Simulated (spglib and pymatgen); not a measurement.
**Rb(SnAs)3: one structure**

The cell below is in an arbitrary setting: basis, origin, orientation and order of atoms are not standard.

```xyz
28
Lattice="-2.1622 -1.9285 3.0220 2.4406 4.2124 10.2342 -19.3334 7.2455 -9.2092" Properties=species:S:1:pos:R:3 pbc="T T T"
As    -5.8637     1.0500     1.9619
As   -19.0670     5.1572    -4.8639
As    -7.2747     7.4941     5.0648
As    -5.0705     5.7103     8.4034
As    -8.2988     3.4821     4.6716
As   -14.7006     5.3019    -4.5473
As   -18.2737     9.8174     1.5775
As    -0.2506     2.0604     6.6229
As    -4.5534     1.5615     6.1257
As    -9.9341     5.1827    -1.2129
As   -15.8387     7.3854    -1.1321
As   -12.0412     7.6133     1.7304
Rb   -10.6928     6.1846     4.6833
Rb   -13.4447     4.6829    -1.1439
Rb    -2.5974    -0.0127     3.6208
Rb    -2.2066     3.6346     9.1279
Sn    -9.6808     2.8897    -2.4950
Sn   -15.8349     7.6666    -3.8498
Sn   -14.5396     6.4838     2.1219
Sn   -16.8973     3.7653    -4.1998
Sn    -3.5938     4.0893     5.5256
Sn   -18.3814     8.7066    -5.0082
Sn   -15.9499     9.0396     2.7438
Sn    -9.5979     4.3837     1.4176
Sn   -17.4913     9.4670    -0.9862
Sn    -4.4839     3.3290     1.5037
Sn    -8.1875     1.8278     0.7956
Sn    -6.1404     5.1294     4.3673
```

Reduce this cell to its standard setting and name the space group.

Orthorhombic, point group mmm, Pearson symbol oP28; the primitive cell holds 28 atoms. Sites, in one of the equivalent choices of origin:

Space group Pnma (No. 62); a = 10.5316 Å, b = 4.1865 Å, c = 20.0044 Å, α = 90.00°, β = 90.00°, γ = 90.00°

```csv
atom,site,symmetry,x,y,z
Rb,4c,.m.,0.2119,0.2500,0.9599
Sn,4c,.m.,0.1809,0.7500,0.1517
Sn,4c,.m.,0.3981,0.2500,0.2586
Sn,4c,.m.,0.0215,0.2500,0.3757
As,4c,.m.,0.0273,0.2500,0.1240
As,4c,.m.,0.1193,0.2500,0.5721
As,4c,.m.,0.2371,0.7500,0.2815
```

The structure is the DFT-relaxed one (GGA, GGA+U or r2SCAN) of Materials Project entry mp-1192409. Analysis: spglib and pymatgen, 0.01 Å.
